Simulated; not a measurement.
DFT, PBE, plane waves, its soft PAW files of 3 December, spin-polarised: Fe(100) slab of 4 layers, 1x1, C adatom, atoms displaced (Fe4C), unrelaxed, 5 atoms, spin-polarised from a ferromagnetic start (3 μB on Fe). Basis and mesh were picked for this test and aren't claimed converged.

- cell = 2.87, 2.87, 15.90 Å; 90, 90, 90°
- distance to the nearest atom = 2.01 to 2.45 Å
- task = single point
- k mesh = 8×8×1
- hamiltonian.xc = pbe
- kind of files = paw
- scf.occupations.method = fermi_dirac
- scf.occupations.width = 0.05 eV
- output.forces = true
- magnetization.spin_polarized = true
- binding of workers (--pin) = off
- k-point pools (--kpoint-pools) = 1
- memory maximum (--max-ram) = 8GiB
- accuracy = medium (default)
- basis.precision = auto (default)
- basis.xc_grid = 2 (default)
- scf.eigensolver.kind = auto (default)
- scf.convergence.dr2_threshold = 1e-07 (default)
- scf.lower_state_search = light (default)
- k-points after symmetry (for each spin) = 34
- bands at the start = 48
- electrons = 68
- plane waves at Γ = 2545
- cutoff (eV) = 420
- FFT grid = 20×20×108
- symmetry operations = 1

One run each.

All on 4 threads. Base settings, kept where nothing else is said: scf.mixing.algorithm = auto (default), scf.mixing.preconditioner = auto (default), scf.algorithm = auto (default) (scf.mixing.beta, scf.mixing.ndim, scf.mixing.q_tf, scf.mixing.beta_mag not set). The settings tried:
- scf.mixing.algorithm = msr1
- scf.mixing.algorithm = anderson, scf.mixing.ndim = 4
- scf.mixing.ndim = 4
- scf.mixing.ndim = 16
- scf.mixing.algorithm = broyden, scf.mixing.beta = 0.1
- scf.mixing.preconditioner = kerker
- scf.mixing.algorithm = anderson
- the base settings
- scf.mixing.preconditioner = ldos
- scf.mixing.algorithm = broyden, scf.mixing.preconditioner = kerker, scf.mixing.q_tf = 1.5 1/Å
- scf.mixing.algorithm = broyden, scf.mixing.beta_mag = 0.3
- scf.mixing.algorithm = broyden, scf.mixing.preconditioner = kerker
- scf.mixing.algorithm = broyden, scf.mixing.preconditioner = kerker, scf.mixing.q_tf = 0.5 1/Å
- scf.mixing.preconditioner = local_kerker
- scf.mixing.algorithm = broyden, scf.mixing.beta = 1
- scf.mixing.algorithm = anderson, scf.mixing.ndim = 16
- scf.mixing.algorithm = broyden, scf.mixing.preconditioner = none
- scf.mixing.algorithm = broyden, scf.mixing.beta = 0.7
- scf.mixing.algorithm = anderson, scf.mixing.ndim = 1
- scf.mixing.algorithm = broyden, scf.mixing.beta = 0.3
- scf.algorithm = direct_min
- scf.mixing.algorithm = broyden, scf.mixing.beta_mag = 2
- scf.mixing.preconditioner = none
- scf.mixing.algorithm = broyden
- scf.mixing.preconditioner = kerker_dos

**Question.** Which settings need the fewest SCF iterations, which the most, and do any fail to converge?

**Answer.** Fewest SCF iterations, with those close behind: scf.algorithm = direct_min (13); scf.mixing.ndim = 4 (14); scf.mixing.ndim = 16 (14); the base settings (15); scf.mixing.algorithm = msr1 (15); scf.mixing.preconditioner = ldos (15); scf.mixing.algorithm = broyden, scf.mixing.beta = 0.7 (15). Most among those that reach the base run's result: scf.mixing.algorithm = broyden, scf.mixing.preconditioner = kerker (59). All converged. In the base run the program took: scf.mixing.algorithm MSR1, scf.mixing.preconditioner LDOS, scf.eigensolver.kind band_cg, --slots 4.

```
setting                                                                                        SCF iterations  applications of H to a band                               end
---------------------------------------------------------------------------------------------  --------------  ---------------------------  --------------------------------
scf.algorithm = direct_min                                                                                 13                       430333                         converged
scf.mixing.ndim = 4                                                                                        14                        92888                         converged
scf.mixing.ndim = 16                                                                                       14                        92170  converged, no check of stability
the base settings                                                                                          15                        98230  converged, no check of stability
scf.mixing.algorithm = msr1                                                                                15                        98230  converged, no check of stability
scf.mixing.preconditioner = ldos                                                                           15                        98230  converged, no check of stability
scf.mixing.algorithm = broyden, scf.mixing.beta = 0.7                                                      15                       100295  converged, no check of stability
scf.mixing.algorithm = broyden, scf.mixing.beta = 1                                                        17                       117169  converged, no check of stability
scf.mixing.algorithm = broyden, scf.mixing.beta_mag = 0.3                                                  17                        99200  converged, no check of stability
scf.mixing.algorithm = anderson                                                                            21                       130930  converged, no check of stability
scf.mixing.preconditioner = local_kerker                                                                   21                       112873                         converged
scf.mixing.algorithm = anderson, scf.mixing.ndim = 16                                                      21                       130949  converged, no check of stability
scf.mixing.algorithm = anderson, scf.mixing.ndim = 4                                                       22                       132973  converged, no check of stability
scf.mixing.algorithm = broyden                                                                             23                       142382  converged, no check of stability
scf.mixing.algorithm = broyden, scf.mixing.preconditioner = none                                           23                       137035  converged, no check of stability
scf.mixing.algorithm = broyden, scf.mixing.beta = 0.3                                                      23                       142382  converged, no check of stability
scf.mixing.algorithm = broyden, scf.mixing.preconditioner = kerker, scf.mixing.q_tf = 0.5 1/Å              23                       142114  converged, no check of stability
scf.mixing.preconditioner = none                                                                           26                       143557                         converged
scf.mixing.algorithm = broyden, scf.mixing.beta_mag = 2                                                    33                       225628  converged, no check of stability
scf.mixing.preconditioner = kerker                                                                         38                       193214                         converged
scf.mixing.algorithm = broyden, scf.mixing.beta = 0.1                                                      39                       211890  converged, no check of stability
scf.mixing.algorithm = anderson, scf.mixing.ndim = 1                                                       39                       169478  converged, no check of stability
scf.mixing.algorithm = broyden, scf.mixing.preconditioner = kerker, scf.mixing.q_tf = 1.5 1/Å              39                       234037  converged, no check of stability
scf.mixing.preconditioner = kerker_dos                                                                     48                       236401                         converged
scf.mixing.algorithm = broyden, scf.mixing.preconditioner = kerker                                         59                       281800  converged, no check of stability
```

An iteration's cost differs between solvers, so these counts don't give the time.

Keys are those of the program.
